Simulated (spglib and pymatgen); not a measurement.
Film: CeInPt4, F-43m (No. 216), a = b = c = 7.6270 Å, α = β = γ = 90.00°.

Substrate: TiO2, P4₂/mnm (No. 136), a = b = 4.5998 Å, c = 2.9592 Å, α = β = γ = 90.00°; face (100).

### Question
Find a small coincidence cell for low-index faces of CeInPt4 on TiO2 (100), and its misfit.

### Answer
One answer among several that fit: lattice matching after Zur and McGill, cells up to 250 Å², about 3 % in length and 1 % in angle, strain as put on the film; geometry alone, chemistry at the interface ignored.

```csv
film face,film meshes,substrate meshes,area (Å²),side 1 (Å),side 2 (Å),angle (°),strain 1 (%),strain 2 (%)
(001),8,17,231.4,5.47,42.31,89.8,+1.4,-1.9
(110),6,18,245.0,9.20,26.63,90.0,-1.5,+0.8
(111),9,16,217.8,9.20,24.12,79.0,-1.5,-2.4
(211),none,–,–,–,–,–,–,–
```

TiO2: Structure: Materials Project mp-2657, relaxed with DFT.

Structure: Materials Project mp-1071478, relaxed with DFT. (spglib and pymatgen; tolerance 0.01 Å.)
